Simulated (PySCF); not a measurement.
Gas-phase reaction: 2 HOBr = Br2 + O2 + 2 H

Energies from PySCF (xtb for GFN2), thermal terms from the rigid-rotor harmonic-oscillator model, ideal gas at 1 bar. † marks an energy on the PBE0/def2-TZVP geometry and frequencies; other levels use their own. MP2 freezes the core. 6-31G* has spherical d functions here. Open shells (unrestricted): O2 (multiplicity 3), H (multiplicity 2); the rest are closed-shell singlets. GFN2 has no spin-polarisation term. B3LYP is the form with VWN-RPA correlation. Br: all electrons, no relativistic terms. MP2 isn't extrapolated to the basis-set limit; its ΔH°(298 K) is 486.2 kJ in def2-SVP and 573.4 kJ in def2-TZVPP. The harmonic model lacks anharmonicity and excited electronic states, which grow with temperature; levels with a mode under 35 cm⁻¹ are left out.

| level | ΔE electronic, kJ | ΔH°(298 K), kJ | ΔS°(298 K), J/K | ΔG°(2500 K), kJ |
|---|---|---|---|---|
| B3LYP/6-31G* | 554 | 510 | 184 | -13 |
| BLYP/def2-TZVP† | 593 | 547 | 185 | 21 |
| GFN2-xTB | 938 | 898 | 186 | 374 |
| M06-2X/def2-TZVP† | 609 | 563 | 185 | 37 |
| MP2/def2-SVP† | 532 | 486 | 185 | -40 |
| MP2/def2-TZVPP† | 619 | 573 | 185 | 48 |
| PBE/def2-TZVP† | 582 | 536 | 185 | 11 |
| PBE0/def2-SVP† | 546 | 501 | 185 | -25 |
| r2SCAN/def2-TZVP† | 582 | 536 | 185 | 10 |
| LDA/def2-TZVP† | 673 | 627 | 185 | 101 |
ΔH° is lowest at MP2/def2-SVP† and highest at GFN2-xTB. No reference value is set beside these.
